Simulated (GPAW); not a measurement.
**Dielectric function and optical constants of Zr3Ag**

Aim: the dielectric function of Zr3Ag, and the optical constants that follow from it.

Main program and level: GPAW 26.7.0; DFT, PBE, plane-wave PAW (GPAW data sets), scalar-relativistic, RPA, optical limit.

## (1) Set-up

It takes space group P4/mmm (No. 123, tetragonal). Conventional cell: a = 4.566 Å, b = 4.566 Å, c = 3.986 Å, α = 90.00°, β = 90.00°, γ = 90.00°. Nearest to Ag lie 12 Zr at 3.03 to 3.23 Å. Zr has 8 Zr at 3.03 to 3.23 Å and 4 Ag at 3.03 Å nearest. Nearest to Zr lie 8 Zr at 3.03 Å and 4 Ag at 3.23 Å. Farther neighbours are not listed.

## (2) Ground state

The self-consistent density comes first; it also tells whether there is a gap, which decides the occupations and the need for a Drude term.

This step: DFT, PBE, plane-wave PAW (GPAW data sets), scalar-relativistic, ground state (GPAW 26.7.0).

The input, gs.py:

```python
from ase import Atoms
from ase.dft.bandgap import bandgap
from gpaw import GPAW, PW, FermiDirac

atoms = Atoms(['Ag', 'Zr', 'Zr', 'Zr'],
              cell=[[4.566000000000, 0.000000000000, 0.000000000000],
                    [0.000000000000, 4.566000000000, 0.000000000000],
                    [0.000000000000, 0.000000000000, 3.986000000000]],
              scaled_positions=[[0.000000000000, 0.000000000000, 0.000000000000],
                                [0.500000000000, 0.000000000000, 0.500000000000],
                                [0.000000000000, 0.500000000000, 0.500000000000],
                                [0.500000000000, 0.500000000000, 0.000000000000]],
              pbc=[True, True, True])
atoms.calc = GPAW(mode=PW(500), xc='PBE', kpts={'size': (5, 5, 6), 'gamma': True},
                  occupations=FermiDirac(0.05), maxiter=150, txt='gs.txt')
print('energy (eV)', atoms.get_potential_energy())
print('Fermi level (eV)', atoms.calc.get_fermi_level())
print('valence electrons', atoms.calc.get_number_of_electrons())
print('gap (eV)', bandgap(atoms.calc, output=None)[0])
print('direct gap (eV)', bandgap(atoms.calc, direct=True, output=None)[0])
atoms.calc.write('gs.gpw')
```

The run is started by

```bash
OMP_NUM_THREADS=1 python gs.py
```

Numbers of over 12 decimals in the logs are rounded to 6 here.

The log of the run:

```text
__  _  _
 | _ |_)|_||  |
 |__||  | ||/\| - 26.7.0

Versions:
  Python: 3.12.14
  ASE:    3.29.0
  Numpy:  2.5.5
  Scipy:  1.18.1
  Libxc:  7.0.0

Input parameters:
  mode=PW(ecut=500.0),
  kpts=MonkhorstPack(size=(5, 5, 6), gamma=True),
  maxiter=150,
  occupations=Occupations(name='fermi-dirac', width=0.05, fixmagmom=False),
  xc=XC(name='PBE')

Diagonalizing LCAO Hamiltonian
Converting LCAO to pw mode
    .----------.
   /|          |
  / |          |
 *  |          |
 | Zr          |
 |  .----------.
 | /   Zrr    /
 |/          /
 Ag---------*

Atoms  # Å, Bohr magnetons
|   | symbol |        x |        y |        z |    initial magnetic moments |
| 0 |     Ag | 0.000000 | 0.000000 | 0.000000 | ( 0.0000,  0.0000,  0.0000) |
| 1 |     Zr | 2.283000 | 0.000000 | 1.993000 | ( 0.0000,  0.0000,  0.0000) |
| 2 |     Zr | 0.000000 | 2.283000 | 1.993000 | ( 0.0000,  0.0000,  0.0000) |
| 3 |     Zr | 2.283000 | 2.283000 | 0.000000 | ( 0.0000,  0.0000,  0.0000) |

Unit cell  # Å
| periodic |        x |        y |        z |  lengths |    angles |
|      yes | 4.566000 | 0.000000 | 0.000000 | 4.566000 | 90.000000 |
|      yes | 0.000000 | 4.566000 | 0.000000 | 4.566000 | 90.000000 |
|      yes | 0.000000 | 0.000000 | 3.986000 | 3.986000 | 90.000000 |

Number of symmetries: 16
Symmetry operations  # r_c * U_cc + t_c -> r_c
|    | kind |            matrix            |
|  0 |  E   |  1, 0, 0,  0, 1, 0,  0, 0, 1 |
|  1 |  σ   |  1, 0, 0,  0, 1, 0,  0, 0,-1 |
|  2 |  σ   |  1, 0, 0,  0,-1, 0,  0, 0, 1 |
|  3 |  C2  |  1, 0, 0,  0,-1, 0,  0, 0,-1 |
|  4 |  σ   |  0, 1, 0,  1, 0, 0,  0, 0, 1 |
|  5 |  C2  |  0, 1, 0,  1, 0, 0,  0, 0,-1 |
|  6 |  C4  |  0, 1, 0, -1, 0, 0,  0, 0, 1 |
|  7 |  S4  |  0, 1, 0, -1, 0, 0,  0, 0,-1 |
|  8 |  C4  |  0,-1, 0,  1, 0, 0,  0, 0, 1 |
|  9 |  S4  |  0,-1, 0,  1, 0, 0,  0, 0,-1 |
| 10 |  σ   |  0,-1, 0, -1, 0, 0,  0, 0, 1 |
| 11 |  C2  |  0,-1, 0, -1, 0, 0,  0, 0,-1 |
| 12 |  σ   | -1, 0, 0,  0, 1, 0,  0, 0, 1 |
| 13 |  C2  | -1, 0, 0,  0, 1, 0,  0, 0,-1 |
| 14 |  C2  | -1, 0, 0,  0,-1, 0,  0, 0, 1 |
| 15 |  i   | -1, 0, 0,  0,-1, 0,  0, 0,-1 |

BZ-sampling:
  Number of BZ points: 150
  Number of IBZ points: 24

  Monkhorst-Pack size: [5, 5, 6]
  Monkhorst-Pack shift: [0.0, 0.0, 0.083333]

K-points  # in reciprocal-cell coordinates
|     |                                coordinates |     weight |
|   0 | (  0.00000000,   0.00000000,   0.00000000) | 0.00666667 |
|   1 | (  0.00000000,   0.00000000,   0.16666667) | 0.01333333 |
|   2 | (  0.00000000,   0.00000000,   0.33333333) | 0.01333333 |
|   3 | (  0.00000000,   0.00000000,   0.50000000) | 0.00666667 |
|   4 | (  0.20000000,   0.00000000,   0.00000000) | 0.02666667 |
|   5 | (  0.20000000,   0.00000000,   0.16666667) | 0.05333333 |
|   6 | (  0.20000000,   0.00000000,   0.33333333) | 0.05333333 |
|   7 | (  0.20000000,   0.00000000,   0.50000000) | 0.02666667 |
|   8 | (  0.20000000,   0.20000000,   0.00000000) | 0.02666667 |
|   9 | (  0.20000000,   0.20000000,   0.16666667) | 0.05333333 |
| ... |                                            |            |
|  23 | (  0.40000000,   0.40000000,   0.50000000) | 0.02666667 |

Plane wave coefficients: 2166
Cutoff: 500.0 eV

Spin-components: 1 (collinear spins)
Bands:           36
Projectors:      24
Spin-degeneracy: 2
Datatype:        complex128

Parallelization:
  kpt:    1
  domain: 1
  band:   1

Density:
  Valence electrons: 53.0
  Components: 1
  Grid points: [24 24 21]
  Charge: 0.0  # |e|

Potential:
  Grid points: [24 24 21]

species:
  Ag:
    name:    Silver
    id:
    Z:       47.0
    valence: 17
    core:    30
    charge:  0.0  # [|e|]
    compensation charges:
      type: gauss
      rc: 0.40  # [Å]
      lmax: 2
    cutoffs:
      filter: 2.35  # [Å]
      core: 2.19  # [Å]
    projectors
    | kind |    occ | energy [eV] | rcut [Å] |
    |   5s |  1.000 |      -4.401 |    1.286 |
    |   4p |  6.000 |     -58.577 |    1.328 |
    |   5p |  0.000 |      -0.738 |    1.328 |
    |   4d | 10.000 |      -7.446 |    1.180 |
    |    s |        |      22.811 |    1.286 |
    |    d |        |      19.766 |    1.180 |

    Using partial waves for Ag as LCAO basis

  Zr:
    name:    Zirconium
    id:
    Z:       40.0
    valence: 12
    core:    28
    charge:  0.0  # [|e|]
    compensation charges:
      type: gauss
      rc: 0.40  # [Å]
      lmax: 2
    cutoffs:
      filter: 2.39  # [Å]
      core: 1.59  # [Å]
    projectors
    | kind |    occ | energy [eV] | rcut [Å] |
    |   4s |  2.000 |     -54.478 |    1.323 |
    |   5s |  2.000 |      -4.438 |    1.323 |
    |   4p |  6.000 |     -32.467 |    1.334 |
    |   5p |  0.000 |      -1.470 |    1.334 |
    |   4d |  2.000 |      -3.600 |    1.244 |
    |    d |        |      23.611 |    1.244 |

    Using partial waves for Zr as LCAO basis

Reference energy: -438278.540059  # eV

eigensolver:
  PPCG
  Converge bands: occupied
  niter=2

density mixing:
  MSR1-Mixer
  Pratt-step length: 0.05
  Maximum mixing coefficient: 0.75
  Old densities: 10
  SVD Regularization: 0.005
  Good broyden scale: 1.0
  Trust region scale: 1.0
  Backstep threshold: 4.0
  History deletion threshold: 6.0
  Fourier metric: weight=20.0, sigma=0.015

occupation numbers:
  Fermi-Dirac:
    width: 0.0500  # eV

poisson solver:
  ecut: 4000.0  # eV

xc functional:
  name: PBE with 2 nearest neighbor stencil

convergence criteria:
- Maximum [total energy] change in last 3 cyles: 0.0005 eV / valence electron
- Maximum integral of absolute [dens]ity change: 0.0001 electrons / valence electron
- Maximum integral of absolute [eigenst]ate change: 4e-08 eV^2 / valence electron
maximum number of iterations: 150

SCF iterations
|iter     |      energy | eigst |  dens |
|iter:   1||  -27.728529 | +0.14 |       |
|iter:   2||  -26.233277 | -1.19 | -1.11 |
|iter:   3||  -25.113654 | -1.42 | -1.24 |
|iter:   4||  -24.919060 | -1.94 | -1.53 |
|iter:   5||  -24.898294 | -2.56 | -1.88 |
|iter:   6||  -24.897040c| -3.25 | -2.15 |
|iter:   7||  -24.898549c| -3.75 | -2.41 |
|iter:   8||  -24.898189c| -4.58 | -3.11 |
|iter:   9||  -24.898161c| -5.44 | -3.71 |
|iter:  10||  -24.898163c| -6.89 | -4.35c|
|iter:  11||  -24.898162c| -7.97c| -4.69c|

Converged in 11 steps
SCF loop duration: 23.990 s (2.181 s/step)
Energy contributions relative to reference atoms: (reference = -438278.540059)

Energy contributions:
  Kinetic:           4.270213
  Coulomb:          -6.137820
  Zero:              1.278995
  External:          0.000000
  Xc:              -24.286284
  Entropy:          -0.046532
  Spinorbit:         0.000000
  ----------------------------
  Free energy:     -24.921428
  Extrapolated:    -24.898162

dipole moment: (-31.171562, -31.171562, -27.215670)  # |e|*Ang

Fermi level: 9.534
Eigenvalues  # (at kpt = [0.000, 0.000, 0.000])
| band index |      eig [eV] | occ [0-2] |
|          0 |       -46.302 |     2.000 |
|        ... |               |           |
|         19 |         4.535 |     2.000 |
|         20 |         4.535 |     2.000 |
|         21 |         6.032 |     2.000 |
|         22 |         8.633 |     2.000 |
|         23 |         8.678 |     2.000 |
|         24 |         8.678 |     2.000 |
|         25 |         8.722 |     2.000 |
|         26 |         9.370 |     1.928 |
|         27 |        11.673 |     0.000 |
|         28 |        11.673 |     0.000 |
|         29 |        12.796 |     0.000 |
|         30 |        12.796 |     0.000 |
|         31 |        13.050 |     0.000 |
|         32 |        13.472 |     0.000 |
|         33 |        13.837 |     0.000 |
|         34 |        14.543 |     0.000 |
|         35 |        15.122 |     0.000 |

No gap
No difference between direct/indirect transitions

--- standard output ---
energy (eV) -24.898162
Fermi level (eV) 9.534106
valence electrons 53.0
gap (eV) 0.0
direct gap (eV) 0.0
```

Wall time 27 s (1 thread of Intel Xeon Platinum 8488C (Sapphire Rapids), shared host); peak memory 0.19 GiB.

Numbers from this step:

```
energy       : -24.90 eV
Fermi energy : 9.534 eV
electrons    : 53
```

There are states at the Fermi level within the smearing, so the occupations stay smeared and the carriers get a Drude term.

## (3) Bands for the response

At the fixed density, many empty bands are solved on the mesh of the response, since the spectrum sums over them.

This step: DFT, PBE, plane-wave PAW (GPAW data sets), scalar-relativistic, bands at fixed density (GPAW 26.7.0).

The input, nscf.py:

```python
from ase.dft.bandgap import bandgap
from gpaw import GPAW, FermiDirac

calc = GPAW('gs.gpw').fixed_density(kpts={'size': (8, 8, 8), 'gamma': True}, nbands=73, convergence={'bands': 67},
                                    occupations=FermiDirac(0.05), txt='nscf.txt')
print('gap (eV)', bandgap(calc, output=None)[0])
print('direct gap (eV)', bandgap(calc, direct=True, output=None)[0])
print('top band over the Fermi level (eV)', min(calc.get_eigenvalues(kpt=k)[66] for k in range(len(calc.get_ibz_k_points()))) - calc.get_fermi_level())
calc.write('full.gpw', mode='all')
```

The run is started by

```bash
OMP_NUM_THREADS=1 python nscf.py
```

The log of the run:

```text
Diagonalizing LCAO Hamiltonian
Converting LCAO to pw mode
convergence criteria:
- Maximum integral of absolute [eigenst]ate change: 4e-08 eV^2 / valence electron
maximum number of iterations: 150

SCF iterations
|iter     |      energy | eigst |  dens |
|iter:   1||             | +2.98 |       |
|iter:   2||             | +1.86 |       |
|iter:   3||             | +0.99 |       |
|iter:   4||             | +0.26 |       |
|iter:   5||             | -0.27 |       |
|iter:   6||             | -0.71 |       |
|iter:   7||             | -1.11 |       |
|iter:   8||             | -1.48 |       |
|iter:   9||             | -1.84 |       |
|iter:  10||             | -2.21 |       |
|iter:  11||             | -2.55 |       |
|iter:  12||             | -2.94 |       |
|iter:  13||             | -3.28 |       |
|iter:  14||             | -3.66 |       |
|iter:  15||             | -4.01 |       |
|iter:  16||             | -4.35 |       |
[...]
|iter:  23||             | -4.77 |       |
|iter:  24||             | -5.23 |       |
|iter:  25||             | -5.63 |       |
|iter:  26||             | -6.16 |       |
|iter:  27||             | -6.50 |       |
|iter:  28||             | -6.84 |       |
|iter:  29||             | -7.10 |       |
|iter:  30||             | -7.30 |       |
|iter:  31||             | -7.53c|       |
SCF steps: 31
  __  _  _
 | _ |_)|_||  |
 |__||  | ||/\| - 26.7.0

Versions:
  Python: 3.12.14
  ASE:    3.29.0
  Numpy:  2.5.5
  Scipy:  1.18.1
  Libxc:  7.0.0

Input parameters:
  mode=PW(ecut=500.0),
  convergence={'bands': 67},
  gpts=array([24, 24, 21]),
  kpts=MonkhorstPack(size=(8, 8, 8), gamma=True),
  maxiter=150,
  nbands=73,
  occupations=Occupations(name='fermi-dirac', width=0.05, fixmagmom=False),
  parallel={},
  xc=XC(name='PBE')

--- standard output ---
gap (eV) 0.0
direct gap (eV) 0.0
top band over the Fermi level (eV) 25.264908
```

Elapsed: 5.6 min, on 1 thread; peak memory 0.39 GiB.

## (4) Dielectric function, RPA

Local fields let the induced charge screen the field inside the cell, which as a rule lowers ε, most along directions where the density is uneven.

This step: DFT, PBE, plane-wave PAW (GPAW data sets), scalar-relativistic, RPA, optical limit (GPAW 26.7.0).

The input, df.py:

```python
from gpaw.response.df import DielectricFunction

df = DielectricFunction('full.gpw', frequencies={'type': 'nonlinear', 'domega0': 0.03, 'omega2': 8},
                        ecut=50,
                        eta=0.2,
                        nbands=67,
                        rate=0.2,
                        txt='df.txt')
for direction in ['x', 'z']:
    df.get_dielectric_function(xc='RPA', direction=direction, filename=f'df_{direction}.csv')
```

The run is started by

```bash
OMP_NUM_THREADS=1 python df.py
```

The log of the run:

```text
Using integrator: PointIntegrator
NonLinearFrequencyDescriptor(from 0.000 to 84.484 eV, 525 points)
Nonperiodic BCs:  [False False False]
Using integrator: PointIntegrator
NonLinearFrequencyDescriptor(from 0.000 to 84.484 eV, 525 points)
Nonperiodic BCs:  [False False False]
Using integrator: PointIntegrator

Calculating chi0 body with:
    Ground state adapter containing:
    Number of spins: 1
    Number of kpoints: 512
    Number of irreducible kpoints: 75
    Number of completely occupied states: 23
    Number of partially occupied states: 29

    Linear response parametrization:
    q_c: [0.0, 0.0, 0.0]
    Number of frequency points: 525
    Planewave cutoff: 50.0
    Number of bands: 67
    Number of planewaves: 73
    Broadening (eta): 0.2

Integrating chi0 body.

Symmetries of q_c:
    Direct symmetries (Uq -> q): 16
    Indirect symmetries (TUq -> q): 0
In total 16 allowed symmetries.

75 groups of equivalent kpoints. 85.3515625% reduction.

Integral kind: spectral function

Calculating chi0 optical extensions with:
    Ground state adapter containing:
    Number of spins: 1
    Number of kpoints: 512
    Number of irreducible kpoints: 75
    Number of completely occupied states: 23
    Number of partially occupied states: 29

    Linear response parametrization:
    Number of frequency points: 525
    Planewave cutoff: 50.0
    Number of bands: 67
    Number of planewaves: 73
    Broadening (eta): 0.2
Integrating chi0 head and wings.

Symmetries of q_c:
    Direct symmetries (Uq -> q): 16
    Indirect symmetries (TUq -> q): 0
In total 16 allowed symmetries.

75 groups of equivalent kpoints. 85.3515625% reduction.

Integral kind: spectral function wings

Calculating drude chi0 with:
    Number of frequency points:525
    Plasma frequency decay rate: 0.2 eV

    Ground state adapter containing:
    Number of spins: 1
    Number of kpoints: 512
    Number of irreducible kpoints: 75
    Number of completely occupied states: 23
    Number of partially occupied states: 29

Symmetries of q_c:
    Direct symmetries (Uq -> q): 16
    Indirect symmetries (TUq -> q): 0
In total 16 allowed symmetries.

75 groups of equivalent kpoints. 85.3515625% reduction.

Integral kind: intraband
Plasma frequency:
[[4.78-0.j 0.  +0.j 0.  +0.j]
 [0.  +0.j 4.78-0.j 0.  +0.j]
 [0.  +0.j 0.  +0.j 3.95+0.j]]
```

Run time: 44 s. Hardware: 1 thread; peak memory 0.4 GiB.

Numbers from this step:

* centre of weight of the strongest loss peak in the window: 17.44 eV

Some rows of df_x.csv (energy; Re and Im without local fields; Re and Im with them):

```text
0.000000, 762.203202, -0.000000, 760.841838, -0.000000
0.555532, -25.941808, 112.665433, -26.056833, 112.376933
1.143969, -11.082266, 41.498356, -11.401739, 41.306694
1.768324, -8.990004, 28.405525, -9.003935, 28.093881
2.431988, -7.715914, 15.440422, -8.177544, 15.540015
3.138794, -3.690599, 11.607225, -4.123478, 11.103441
3.893091, -3.596193, 10.013103, -3.518016, 9.462092
4.699832, -3.010810, 6.499647, -2.796334, 6.230957
5.564682, -2.444202, 5.693337, -2.104402, 5.818569
6.494155, -2.037312, 4.062480, -2.020895, 4.323417
7.495775, -0.768886, 4.061113, -0.949407, 4.085484
8.578281, -2.204634, 3.464926, -2.302124, 3.517548
9.751884, -1.587505, 1.713559, -1.703422, 1.748132
11.028587, -0.767915, 1.202384, -0.932772, 1.210061
12.422601, -0.387803, 1.064166, -0.547596, 1.051400
13.950874, -0.020640, 0.982711, -0.153668, 0.844643
15.633783, 0.036604, 0.726856, -0.039393, 0.707222
17.496047, 0.283912, 0.528726, 0.130905, 0.488557
19.567954, 0.470349, 0.388096, 0.339219, 0.332274
21.887015, 0.797702, 0.256021, 0.601812, 0.225519
24.500258, 1.249362, 0.206407, 0.821839, 0.175088
```

(Continued in part 2 of 2.)

[Machine, clock and banner lines and Python warnings are left out of the logs.]

[Logs are printed without paths, hosts, clocks, repeated set-up lines and the standing remarks that a program may print on its own settings, such as how far it seeks lower states.]

[Hosts, paths, dates, database ids (printed as entryN), source tags and the programs' standing remarks are cut or masked in the printed files.]
